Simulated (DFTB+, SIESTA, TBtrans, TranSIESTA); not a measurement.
# GFN1-xTB against a PBE, DZP reference: atomic chains with a guest or a stretched bond

How far does the conductance move between the reference level (PBE, DZP, open boundaries) and GFN1-xTB?

How it was computed: SIESTA 5.4.2 with TranSIESTA and TBtrans: numerical atomic orbitals, PseudoDojo norm-conserving files converted to PSML, energy shift 0.01 Ry unless named, half-infinite leads by self-energies, 300 K. The conductance is the thermal mean of T(E) in units of G0 = 2e²/h for one cell. Reference: PBE, DZP, open boundaries. Compared level: the GFN1-xTB Hamiltonian of a periodic cell by DFTB+ 25.1, leads attached in a script. Both levels of a row ran on one geometry, relaxed or as built as listed.

Results:

```
row                                    junction  relaxed  channels of the lead, reference  G (G0), reference  G (G0), GFN1-xTB   ratio  r.m.s. difference of T(E), ±0.6 eV  core-min, reference
  1  Pt chain with an H atom on top of one atom      yes                             4.00               3.10              3.32    1.07                                0.20                  1.5
  2            Pt chain with one S atom in line       no                             4.00               2.64              2.57   0.974                                0.34                  1.7
  3              C4 chain between two Pt chains       no                             4.00               2.00              1.74   0.869                                0.41                  1.4
  4             C chain with one N atom in line       no                             2.00               1.85              1.90    1.03                               0.046                  2.4
  5   Pt chain with one bond drawn out by 0.8 Å       no                             4.00               1.84              1.32   0.720                                0.43                  1.3
  6             C chain with one S atom in line       no                             2.00               1.79              1.63   0.911                                0.17                  2.1
  7              C5 chain between two Pt chains      yes                             4.00               1.25              1.79    1.43                                0.53                  3.0
  8            H2 in line between two Pt chains      yes                             4.00              0.941             0.160   0.170                                0.76                  1.2
  9  Cu chain with an H atom on top of one atom   partly                             1.00              0.921             0.714   0.775                                0.21                  1.7
 10    C chain with one bond drawn out by 0.8 Å       no                             2.00              0.494             0.238   0.482                                0.26                  1.6
 11             H2 in line between two C chains      yes                             2.00             0.0868           0.00422  0.0487                               0.083                  1.8
```

**Answer.** 4 of the 11 junctions come within 10 % of PBE with DZP, and 8 within a factor of 2. The geometric mean of the ratios, exp of the mean of their logarithms, is exp(−0.538) = 0.584; ratios over 1.02: 3, under 0.98: 8; without the row that departs most the mean is 0.749. The largest departure in the logarithm is row 11 (H2 in line between two C chains), a ratio of 0.0487.

**Limits.** DZP is a reference here, not the truth: the basis is incomplete, most of all across vacuum, semilocal functionals misplace levels, and spin-orbit coupling is left out. No row is spin-polarised, though low-coordinated Pt can carry moments. Lone O2, N, B, C or O guests can be open-shell. Times come from shared hosts. Of the 420 sessions of this class, the number left out whole is 136, for an early edition of the runs, faulty files, no convergence, a gapped lead or one at a band edge, G over 15 % from T(E_F), a Fermi level near vacuum, forces over 9 eV/Å or a relaxation far from its end, over 0.1 electron out of balance, couplings past the next layer or a poor join to the electrodes, a rerun that disagreed, or no guest. 63 sessions, partly the same, have records that are kept apart from joined tables.

Measured cost of this study's runs, whether or not they are used above, on shared hosts:

| program | run | level | formula | atoms | k-mesh | basis | transverse mesh | hardware | runs | wall time |
| --- | --- | --- | --- | --- | --- | --- | --- | --- | --- | --- |
| SIESTA | relaxation | PBE | HPt13 | 14 | 1×1×3 | DZP | – | 2 MPI ranks of Intel Xeon 6975P-C (Granite Rapids) | 1 | 5.3 min |
| SIESTA | SCF | PBE | Pt | 4 | 1×1×2 | DZP | 1×1 | 2 MPI ranks of Intel Xeon 6975P-C (Granite Rapids) | 1 | 5.2 s |
| TranSIESTA | SCF | PBE | HPt13 | 14 | 1×1×2 | DZP | 1×1 | 2 MPI ranks of Intel Xeon 6975P-C (Granite Rapids) | 1 | 37 s |
| TBtrans | transmission | PBE | HPt13 | 14 | 1×1×2 | DZP | 1×1 | 2 MPI ranks of Intel Xeon 6975P-C (Granite Rapids) | 1 | 3.2 s |
| SIESTA | SCF | PBE | Pt | 4 | 1×1×2 | DZP | 1×1 | 1 thread of Intel Xeon Platinum 8375C at 2.90GHz (Ice Lake) | 1 | 14 s |
| TranSIESTA | SCF | PBE | Pt12S | 13 | 1×1×2 | DZP | 1×1 | 1 thread of Intel Xeon Platinum 8375C at 2.90GHz (Ice Lake) | 1 | 82 s |
| TBtrans | transmission | PBE | Pt12S | 13 | 1×1×2 | DZP | 1×1 | 1 thread of Intel Xeon Platinum 8375C at 2.90GHz (Ice Lake) | 1 | 6.1 s |
| SIESTA | SCF | PBE | Pt; Cu | 4 | 1×1×2 | DZP | 1×1 | 1 thread of Intel Xeon 6975P-C (Granite Rapids) | 4 | 8.1 to 14 s each |
| TranSIESTA | SCF | PBE | various | 12 to 16 | 1×1×2 | DZP | 1×1 | 1 thread of Intel Xeon 6975P-C (Granite Rapids) | 4 | 60 to 83 s each |
| TBtrans | transmission | PBE | various | 12 to 16 | 1×1×2 | DZP | 1×1 | 1 thread of Intel Xeon 6975P-C (Granite Rapids) | 4 | 5.1 to 8 s each |
| SIESTA | SCF | PBE | C | 6 | 1×1×2 | DZP | 1×1 | 1 thread of Intel Xeon Platinum 8259CL at 2.50GHz (Skylake/Cascade Lake) | 2 | 13 to 18 s each |
| TranSIESTA | SCF | PBE | C16N; C16S | 17 | 1×1×2 | DZP | 1×1 | 1 thread of Intel Xeon Platinum 8259CL at 2.50GHz (Skylake/Cascade Lake) | 2 | 1.7 to 1.9 min each |
| TBtrans | transmission | PBE | C16N; C16S | 17 | 1×1×2 | DZP | 1×1 | 1 thread of Intel Xeon Platinum 8259CL at 2.50GHz (Skylake/Cascade Lake) | 2 | 9.6 to 13 s each |
| SIESTA | relaxation | PBE | Pt12C5 | 17 | 1×1×3 | DZP | – | 2 MPI ranks of Intel Xeon Platinum 8375C at 2.90GHz (Ice Lake) | 1 | 5.4 min |
| SIESTA | SCF | PBE | Pt | 4 | 1×1×2 | DZP | 1×1 | 2 MPI ranks of Intel Xeon Platinum 8375C at 2.90GHz (Ice Lake) | 1 | 8.5 s |
| TranSIESTA | SCF | PBE | Pt12C5 | 17 | 1×1×2 | DZP | 1×1 | 2 MPI ranks of Intel Xeon Platinum 8375C at 2.90GHz (Ice Lake) | 1 | 76 s |
| TBtrans | transmission | PBE | Pt12C5 | 17 | 1×1×2 | DZP | 1×1 | 2 MPI ranks of Intel Xeon Platinum 8375C at 2.90GHz (Ice Lake) | 1 | 3.8 s |
| SIESTA | relaxation | PBE | HPt6 | 14 | 1×1×3 | DZP | – | 1 thread of Intel Xeon 6975P-C (Granite Rapids) | 1 | 2.9 min |
| SIESTA | SCF | PBE | C | 6 | 1×1×2 | DZP | 1×1 | 1 thread of Intel Xeon at 2.70GHz | 2 | 11 to 12 s each |
| TranSIESTA | SCF | PBE | C; HC8 | 16 to 18 | 1×1×2 | DZP | 1×1 | 1 thread of Intel Xeon at 2.70GHz | 2 | 74 to 85 s each |
| TBtrans | transmission | PBE | C; HC8 | 16 to 18 | 1×1×2 | DZP | 1×1 | 1 thread of Intel Xeon at 2.70GHz | 2 | 11 to 12 s each |
| SIESTA | relaxation | PBE | HC8 | 18 | 1×1×5 | DZP | – | 1 thread of Intel Xeon at 2.70GHz | 1 | 8.2 min |

Each time is that of one step. Some steps read the files of earlier runs, which need not all be listed here.

[Logs are printed without paths, hosts, clocks, repeated set-up lines and the standing remarks that a program may print on its own settings, such as how far it seeks lower states.]
